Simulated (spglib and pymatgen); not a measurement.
**VPbClO3: one structure**

Space group Pnma (No. 62); a = 10.570 Å, b = 5.359 Å, c = 7.312 Å, α = β = γ = 90.00°

```json
[
 {"atom": "V", "site": "4c", "symmetry": ".m.", "x": "0.4720", "y": "0.2500", "z": "0.0670"},
 {"atom": "Pb", "site": "4c", "symmetry": ".m.", "x": "0.1576", "y": "0.7500", "z": "0.1107"},
 {"atom": "Cl", "site": "4c", "symmetry": ".m.", "x": "0.1052", "y": "0.2500", "z": "0.9495"},
 {"atom": "O", "site": "8d", "symmetry": "1", "x": "0.0850", "y": "0.5080", "z": "0.3872"},
 {"atom": "O", "site": "4c", "symmetry": ".m.", "x": "0.3650", "y": "0.2500", "z": "0.2303"}
]
```

### Question
List the strongest reflections for Mo Kα radiation (λ = 0.71073 Å).

### Answer
Simulated powder pattern, Mo Kα, λ = 0.71073 Å (kinematic, ideal powder, no thermal factors, no anomalous dispersion; the 30 strongest lines at most, above 1 %, up to 2θ = 45°):

```json
[
 {"2θ (°)": "6.78", "I/Imax (%)": "13", "hkl": "(101)"},
 {"2θ (°)": "9.43", "I/Imax (%)": "42", "hkl": "(011)"},
 {"2θ (°)": "9.52", "I/Imax (%)": "41", "hkl": "(201)"},
 {"2θ (°)": "10.19", "I/Imax (%)": "62", "hkl": "(111)"},
 {"2θ (°)": "10.84", "I/Imax (%)": "100", "hkl": "(210)"},
 {"2θ (°)": "11.81", "I/Imax (%)": "50", "hkl": "(102)"},
 {"2θ (°)": "12.19", "I/Imax (%)": "19", "hkl": "(211)"},
 {"2θ (°)": "12.86", "I/Imax (%)": "81", "hkl": "(301)"},
 {"2θ (°)": "14.06", "I/Imax (%)": "84", "hkl": "(112)"},
 {"2θ (°)": "15.24", "I/Imax (%)": "47", "hkl": "(020)"},
 {"2θ (°)": "15.46", "I/Imax (%)": "17", "hkl": "(400)"},
 {"2θ (°)": "16.70", "I/Imax (%)": "15", "hkl": "(121)"},
 {"2θ (°)": "17.25", "I/Imax (%)": "17", "hkl": "(410)"},
 {"2θ (°)": "17.83", "I/Imax (%)": "53", "hkl": "(312)"},
 {"2θ (°)": "18.14", "I/Imax (%)": "16", "hkl": "(411)"},
 {"2θ (°)": "18.43", "I/Imax (%)": "24", "hkl": "(013)"},
 {"2θ (°)": "18.48", "I/Imax (%)": "19", "hkl": "(203)"},
 {"2θ (°)": "19.32", "I/Imax (%)": "45", "hkl": "(122)"},
 {"2θ (°)": "19.99", "I/Imax (%)": "53", "hkl": "(321)"},
 {"2θ (°)": "20.01", "I/Imax (%)": "15", "hkl": "(213)"},
 {"2θ (°)": "21.57", "I/Imax (%)": "33", "hkl": "(511)"},
 {"2θ (°)": "22.39", "I/Imax (%)": "15", "hkl": "(502)"},
 {"2θ (°)": "22.49", "I/Imax (%)": "14", "hkl": "(421)"},
 {"2θ (°)": "24.14", "I/Imax (%)": "27", "hkl": "(413)"},
 {"2θ (°)": "24.96", "I/Imax (%)": "21", "hkl": "(214)"},
 {"2θ (°)": "25.88", "I/Imax (%)": "17", "hkl": "(132)+(602)"},
 {"2θ (°)": "27.20", "I/Imax (%)": "13", "hkl": "(522)"},
 {"2θ (°)": "27.61", "I/Imax (%)": "19", "hkl": "(423)"},
 {"2θ (°)": "28.16", "I/Imax (%)": "16", "hkl": "(332)"},
 {"2θ (°)": "30.51", "I/Imax (%)": "20", "hkl": "(712)+(305)"}
]
```

Coordinates from mp-554803 of the Materials Project (computed, not measured). Analysis: spglib and pymatgen, 0.01 Å.
